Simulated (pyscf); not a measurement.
Single points on ωB97X-D3(BJ)/def2-SVP structures (PySCF, gas phase).

Problem. PBE/def2-TZVP puts the barrier of H₃Si–GeH₃ + H₂O → HO–SiH₃ + GeH₄ (four-centre exchange; singlet surface; Ge–Si, H–O broken, O–Si, Ge–H formed) at 31.3 kcal/mol and the reaction energy at -13.5 kcal/mol, from the separated reactants. What do r²SCAN/def2-TZVP, PBE0-D3(BJ)/def2-TZVP, ωB97M-D3(BJ)/def2-TZVP give on the same structures?

Solution. r²SCAN: ΔE‡ = 33.3 kcal/mol, ΔE = -16.6 kcal/mol; PBE0-D3(BJ): ΔE‡ = 34.1 kcal/mol, ΔE = -13.7 kcal/mol; ωB97M-D3(BJ): ΔE‡ = 35.3 kcal/mol, ΔE = -17.8 kcal/mol. PBE's barrier lies under all of them, by 1.9 to 4.0 kcal/mol. Its reaction energy matches one of them and lies within 4.3 kcal/mol of the others. This is the saddle that the search found; another between the same sides may lie lower. Elements up to Kr have no core potential and no relativistic terms here.
